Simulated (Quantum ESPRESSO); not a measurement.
Rb2LiSbI6, space group Fm-3m (No. 225):

```xyz
10
Lattice="0.0000 6.0123 6.0123 6.0123 0.0000 6.0123 6.0123 6.0123 0.0000" Properties=species:S:1:pos:R:3 pbc="T T T"
Rb     9.0184     9.0184     9.0184
Rb     3.0061     3.0061     3.0061
Li     6.0123     6.0123     6.0123
Sb     0.0000     0.0000     0.0000
I      3.0254     6.0123     6.0123
I      8.9992     6.0123     6.0123
I      6.0123     3.0254     6.0123
I      6.0123     8.9992     6.0123
I      6.0123     6.0123     3.0254
I      6.0123     6.0123     8.9992
```
The geometry is a computed Materials Project entry, not a measured one. It is Rb2LiSbI6 in Fm-3m; whether this form has been observed was not checked. Stability against distortions was not tested.

```csv
site,Wyckoff letter,site symmetry
Rb,c,-43m
Li,b,m-3m
Sb,a,m-3m
I,e,4mm
```

Cores are frozen. I had no test against all-electron runs. Spin–orbit coupling is left out, a limit on I.

**Question.** Where does symmetry force the field gradient to vanish or to be axial, and what does a PBE PAW density (pw.x of a modified build of Quantum ESPRESSO, JTH datasets) with the all-electron reconstruction of Petrilli and co-workers give?

**Answer.** 
```
site                                by symmetry  Vzz (a.u.)   η_Q
----  -----------------------------------------  ----------  ----
Rb                        vanishes (cubic site)           0     –
Li                        vanishes (cubic site)           0     –
Sb                        vanishes (cubic site)           0     –
I     axial, η = 0 (an axis of order 3 or more)       4.497  0.00
```
